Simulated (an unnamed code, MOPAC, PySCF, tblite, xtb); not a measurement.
Energy landscape of CH2, singlet (an excited state: the ground state is a triplet): map of symmetric stretch and bend. Scanned: C-H bond length and H-C-H angle.

GFN2-xTB, 300 K electronic temperature (tblite); RHF/def2-SVP (PySCF); FCI/cc-pVDZ = full CI/cc-pVDZ, frozen core in the unnamed code; RHF/cc-pVDZ (unnamed code); MP2/cc-pVDZ = MP2 on RHF/cc-pVDZ, frozen core (unnamed code); CCSD/cc-pVDZ = CCSD on RHF/cc-pVDZ, frozen core (unnamed code); CCSD(T)/cc-pVDZ = unnamed code with CCSD(T) on RHF/cc-pVDZ, frozen core; CASSCF(6,6)/cc-pVDZ (unnamed code); MRCISD+Q/cc-pVDZ = unnamed code with FIC MRCISD+Q on CASSCF(6,6)/cc-pVDZ, frozen core; NEVPT2/cc-pVDZ = SC NEVPT2 on CASSCF(6,6)/cc-pVDZ, frozen core in the unnamed code; NEVPT4(SD)/cc-pVDZ = FIC NEVPT4(SD) on CASSCF(6,6)/cc-pVDZ, frozen core (unnamed code); CCSDT/cc-pVDZ = CCSDT on RHF/cc-pVDZ, frozen core run with the unnamed code; CCSDT(Q)/cc-pVDZ = CCSDT(Q) on RHF/cc-pVDZ, frozen core (unnamed code); RKS-CAM-B3LYP/cc-pVDZ = unnamed code with restricted CAM-B3LYP/cc-pVDZ; RKS-PBE0/cc-pVDZ = unnamed code with restricted PBE0/cc-pVDZ; RKS-PBE/cc-pVDZ = restricted PBE/cc-pVDZ run with the unnamed code; AM1, restricted, heats of formation (MOPAC); PM7, restricted, heats of formation (MOPAC); GFN1-xTB (xtb); RKS-B3LYP/6-31G* = restricted B3LYP/6-31G*, spherical d run with PySCF; RKS-LDA (SVWN5)/6-31G* = restricted LDA (SVWN5)/6-31G*, spherical d run with PySCF 2.14.0; RMP2/6-31G* = restricted MP2 (frozen core)/6-31G*, spherical d run with PySCF 2.14.0; RKS-B3LYP/3-21G = restricted B3LYP/3-21G (PySCF).

Energies in kcal/mol at chosen points (x: C-H bond length (Å); y: H-C-H angle (°)), relative to x = 1.16, y = 98.36:

| method | (1.16, 168.36) | (1.27, 180) | (1.01, 98.36) | (1.34, 111.96) | (1.10, 168.36) | (1.40, 147.54) | (1.40, 180) |
|---|---|---|---|---|---|---|---|
| GFN2-xTB | 25.8 | 46.1 | 6.2 | 22.3 | 19.1 | 55.5 | 74.2 |
| RHF | 37.3 | 60.9 | 6.5 | 29.9 | 31.2 | 72.2 | 94.6 |
| FCI/cc-pVDZ | 33.7 | 52.9 | 12.0 | 23.1 | 29.2 | 61.5 | 82.2 |
| RHF/cc-pVDZ | 39.4 | 63.2 | 7.7 | 28.9 | 33.3 | 72.1 | 96.6 |
| MP2/cc-pVDZ | 39.8 | 61.5 | 10.6 | 25.6 | 34.9 | 67.1 | 92.4 |
| CCSD/cc-pVDZ | 39.2 | 59.8 | 11.8 | 23.6 | 34.7 | 63.5 | 89.5 |
| CCSD(T)/cc-pVDZ | 37.1 | 57.1 | 12.0 | 23.2 | 32.7 | 62.3 | 86.4 |
| CASSCF(6,6)/cc-pVDZ | 41.5 | 60.5 | 13.6 | 20.6 | 37.5 | 58.9 | 88.5 |
| MRCISD+Q/cc-pVDZ | 33.4 | 52.5 | 12.0 | 23.2 | 28.8 | 62.3 | 81.8 |
| NEVPT2/cc-pVDZ | 33.9 | 52.5 | 12.8 | 22.2 | 29.5 | 61.3 | 81.4 |
| NEVPT4(SD)/cc-pVDZ | 33.4 | 52.4 | 12.1 | 23.0 | 28.8 | 62.2 | 81.6 |
| CCSDT/cc-pVDZ | — | — | 12.0 | 23.1 | — | 61.7 | — |
| CCSDT(Q)/cc-pVDZ | — | — | 12.0 | 23.1 | — | 61.6 | — |
| RKS-CAM-B3LYP/cc-pVDZ | 36.0 | 56.4 | 10.7 | 24.4 | 31.2 | 64.2 | 86.3 |
| RKS-PBE0/cc-pVDZ | 36.8 | 57.3 | 11.2 | 24.1 | 32.1 | 64.2 | 87.0 |
| RKS-PBE/cc-pVDZ | 36.3 | 54.9 | 13.4 | 21.0 | 32.4 | 59.8 | 82.6 |
| AM1 | 18.6 | 42.1 | 8.1 | 27.2 | 11.8 | 60.8 | 77.7 |
| PM7 | 20.3 | 44.0 | 0.9 | 27.4 | 12.6 | 61.8 | 79.4 |
| GFN1-xTB | 28.7 | 49.2 | 4.7 | 27.4 | 22.6 | 62.0 | 79.2 |
| RKS-B3LYP/6-31G* | 39.1 | 60.4 | 9.3 | 24.7 | 33.7 | 66.4 | 90.3 |
| RKS-LDA (SVWN5)/6-31G* | 36.0 | 55.2 | 12.2 | 21.6 | 31.7 | 90.4 | 83.3 |
| RMP2/6-31G* | 41.2 | 64.3 | 7.7 | 27.0 | 35.2 | 69.4 | 95.9 |
| RKS-B3LYP/3-21G | 36.4 | 56.4 | 11.2 | 21.9 | 31.2 | 62.8 | 84.9 |

A dash means that the run gave no value there, or that the column was ended at a point which the program doubted or which failed a test of continuity chosen for this set; such a test can also cut sound points.
